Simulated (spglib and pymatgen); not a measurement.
## CeMgCu in P-62m

Space group P-62m (No. 189); a = b = 7.6785 Å, c = 4.1667 Å, α = β = 90.00°, γ = 120.00°

```
atom  site  symmetry       x       y       z
----  ----  --------  ------  ------  ------
Ce      3f       m2m  0.0000  0.5792  0.0000
Mg      3g       m2m  0.7617  0.7617  0.5000
Cu      2d      -6..  0.3333  0.6667  0.5000
Cu      1a      -62m  0.0000  0.0000  0.0000
```

The cell is strained by -2 % along [001]; perpendicular directions and fractional coordinates are kept.

**Question.** What space group results, and how do the sites split?

**Answer.** Hexagonal, point group -6m2 (order 12, from 12), Pearson symbol hP9. (No energy is implied.) Sites in one of the equivalent settings:

Space group P-62m (No. 189); a = b = 7.6785 Å, c = 4.0834 Å, α = β = 90.00°, γ = 120.00°

| atom | site | symmetry | x | y | z |
|---|---|---|---|---|---|
| Ce | 3f | m2m | 0.0000 | 0.5792 | 0.0000 |
| Mg | 3g | m2m | 0.7617 | 0.7617 | 0.5000 |
| Cu | 2d | -6.. | 0.3333 | 0.6667 | 0.5000 |
| Cu | 1a | -62m | 0.0000 | 0.0000 | 0.0000 |

Coordinates from mp-1205969 of the Materials Project (computed, not measured). By spglib and pymatgen, symprec 0.01 Å.
